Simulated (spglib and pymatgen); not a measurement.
```cif
data_Al64Ru28Zr24
_chemical_formula_sum 'Zr24 Al64 Ru28'
_space_group_name_H-M_alt 'Fm-3m'
_space_group_IT_number 225
_space_group_name_Hall '-F 4 2 3'
_cell_length_a 12.29251
_cell_length_b 12.29251
_cell_length_c 12.29251
_cell_angle_alpha 90.000
_cell_angle_beta 90.000
_cell_angle_gamma 90.000
loop_
_atom_site_label
_atom_site_type_symbol
_atom_site_symmetry_multiplicity
_atom_site_Wyckoff_symbol
_atom_site_fract_x
_atom_site_fract_y
_atom_site_fract_z
_atom_site_occupancy
Zr1 Zr 24 e 0.00000 0.00000 0.29345 1
Al1 Al 32 f 0.33546 0.33546 0.33546 1
Al2 Al 32 f 0.11950 0.11950 0.11950 1
Ru1 Ru 24 d 0.00000 0.25000 0.25000 1
Ru2 Ru 4 a 0.00000 0.00000 0.00000 1
```

List the strongest reflections for neutron radiation (λ = 1.5401 Å).

Simulated powder pattern, neutron, λ = 1.5401 Å (kinematic, ideal powder, no thermal factors, coherent scattering alone; the 30 strongest lines at most, above 1 %, up to 2θ = 90°):

| 2θ (°) | d (Å) | I/Imax (%) | hkl |
|---|---|---|---|
| 20.41 | 4.346 | 3.5 | (220) |
| 23.98 | 3.706 | 2.6 | (311) |
| 29.02 | 3.073 | 14 | (400) |
| 31.69 | 2.820 | 8.5 | (331) |
| 35.74 | 2.509 | 17 | (422) |
| 37.99 | 2.366 | 38 | (333)+(511) |
| 41.51 | 2.173 | 100 | (440) |
| 43.51 | 2.078 | 7.7 | (531) |
| 44.16 | 2.049 | 8.0 | (600)+(442) |
| 46.68 | 1.944 | 4.0 | (620) |
| 49.11 | 1.853 | 12 | (622) |
| 51.44 | 1.774 | 5.2 | (444) |
| 53.15 | 1.721 | 4.8 | (711)+(551) |
| 57.52 | 1.600 | 18 | (731)+(553) |
| 60.15 | 1.537 | 16 | (800) |
| 61.70 | 1.502 | 8.1 | (733) |
| 64.22 | 1.449 | 19 | (822)+(660) |
| 65.71 | 1.419 | 8.3 | (555)+(751) |
| 66.20 | 1.410 | 5.0 | (662) |
| 68.15 | 1.374 | 13 | (840) |
| 69.60 | 1.349 | 15 | (753)+(911) |
| 70.08 | 1.341 | 9.1 | (842) |
| 73.39 | 1.289 | 5.6 | (931) |
| 75.73 | 1.255 | 37 | (844) |
| 77.11 | 1.235 | 25 | (933)+(771) |
| 77.58 | 1.229 | 2.8 | (860)+(10 0 0) |
| 79.41 | 1.205 | 7.3 | (862)+(10 2 0) |
| 80.78 | 1.188 | 24 | (773)+(951) |
| 81.24 | 1.183 | 19 | (666)+(10 2 2) |
| 84.86 | 1.141 | 4.2 | (10 4 0)+(864) |

Structure: Materials Project mp-866136, relaxed with DFT. Worked out with spglib and pymatgen to 0.01 Å.
